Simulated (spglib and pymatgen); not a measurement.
Simulated powder pattern, Fe Kα, λ = 1.93735 Å (kinematic, ideal powder, no thermal factors, no anomalous dispersion; the 14 strongest lines at most, above 1 %, up to 2θ = 90°):

```csv
2θ (°),I/Imax (%)
32.72,23
34.96,22
43.76,44
44.40,32
48.64,100
49.99,59
50.57,96
73.85,27
76.21,12
79.35,20
80.26,26
80.39,14
83.14,26
89.04,11
```

Pick the candidate that matches the pattern.
(A) Ge2Mo, I4/mmm (No. 139), a = b = 3.3202 Å, c = 8.1864 Å, α = β = γ = 90.00°
(B) Hf2Si, I4/mcm (No. 140), a = b = 6.5507 Å, c = 5.1657 Å, α = β = γ = 90.00°
(C) Hf5Ge3, P6₃/mcm (No. 193), a = b = 7.9417 Å, c = 5.5263 Å, α = β = 90.00°, γ = 120.00°
(D) Mg2Ge, Fm-3m (No. 225), a = b = c = 6.3686 Å, α = β = γ = 90.00°

C, Hf5Ge3, P6₃/mcm (No. 193), a = b = 7.9417 Å, c = 5.5263 Å, α = β = 90.00°, γ = 120.00°

Other candidates: Ge2Mo, DFT-relaxed, Materials Project mp-10201; Mg2Ge, DFT-relaxed, Materials Project mp-408; Hf2Si, DFT-relaxed, Materials Project mp-9938.

The structure is the DFT-relaxed one (GGA, GGA+U or r2SCAN) of Materials Project entry mp-1739. Worked out with spglib and pymatgen to 0.01 Å.
